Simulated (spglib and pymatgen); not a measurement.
Zr6FeSn2: a form to analyse

Zr6FeSn2: hexagonal, a = 7.9784 Å, b = 7.9784 Å, c = 3.5253 Å, α = 90.00°, β = 90.00°, γ = 120.00°.

Question: Give the spacings of the planes (021) and (223) and the angle between them.

Answer: d(021) = 2.467 Å, d(223) = 1.012 Å, angle between normals 23.5°; both lie in the zone [2 1 -2].

Question: Give the spacings of the planes (-2 1 3) and (212) and the angle between them.

Answer: d(-2 1 3) = 1.127 Å, d(212) = 1.461 Å, angle between normals 46.2°; both lie in the zone [-1 10 -4].

Question: Compute d for (-1 1 0) and (122) and their interplanar angle.

Answer: d(-1 1 0) = 6.909 Å, d(122) = 1.461 Å, angle between normals 83.9°; both lie in the zone [2 2 -3].

The structure is the DFT-relaxed one (GGA, GGA+U or r2SCAN) of Materials Project entry mp-1207263. By spglib and pymatgen, symprec 0.01 Å.
